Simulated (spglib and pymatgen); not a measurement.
Cs2CaSnCl6: cubic, a = 11.1276 Å, b = 11.1276 Å, c = 11.1276 Å, α = 90.00°, β = 90.00°, γ = 90.00°.

**Question.** Compute d for (-2 3 3) and (122) and their interplanar angle.

**Answer.** d(-2 3 3) = 2.372 Å, d(122) = 3.709 Å, angle between normals 44.7°; both lie in the zone [0 1 -1].

**Question.** Give the spacings of the planes (-2 2 1) and (230) and the angle between them.

**Answer.** d(-2 2 1) = 3.709 Å, d(230) = 3.086 Å, angle between normals 79.3°; both lie in the zone [-3 2 -10].

**Question.** Give the spacings of the planes (230) and (013) and the angle between them.

**Answer.** d(230) = 3.086 Å, d(013) = 3.519 Å, angle between normals 74.7°; both lie in the zone [9 -6 2].

Coordinates from mp-989570 of the Materials Project (computed, not measured). (spglib and pymatgen; tolerance 0.01 Å.)
